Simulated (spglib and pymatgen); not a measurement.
# SiRh in Pnma

Space group Pnma (No. 62); a = 5.549 Å, b = 3.088 Å, c = 6.388 Å, α = β = γ = 90.00°

```tsv
atom	site	symmetry	x	y	z
Si	4c	.m.	0.1839	0.2500	0.4436
Rh	4c	.m.	0.0021	0.2500	0.7973
```

In the conventional cell, repeated periodically, the Si atom at (0.1839, 0.2500, 0.4436) of the first cell is replaced by Sc; no atom relaxes.

Q: Give the symmetry of the changed crystal and its independent sites.

A: Monoclinic, point group m (order 2, from 8), Pearson symbol mP8. Geometry alone; nothing is said of energy. Sites in one of the equivalent settings:

Space group Pm (No. 6); a = 5.5485 Å, b = 3.0880 Å, c = 6.3882 Å, α = β = γ = 90.00°

```tsv
atom	site	symmetry	x	y	z
Sc	1a	m	0.1839	0.0000	0.4436
Si	1b	m	0.8161	0.5000	0.5564
Si	1b	m	0.3161	0.5000	0.9436
Si	1a	m	0.6839	0.0000	0.0564
Rh	1a	m	0.0021	0.0000	0.7973
Rh	1b	m	0.9979	0.5000	0.2027
Rh	1b	m	0.4979	0.5000	0.2973
Rh	1a	m	0.5021	0.0000	0.7027
```

Structure: Materials Project mp-818, relaxed with DFT. By spglib and pymatgen, symprec 0.01 Å.
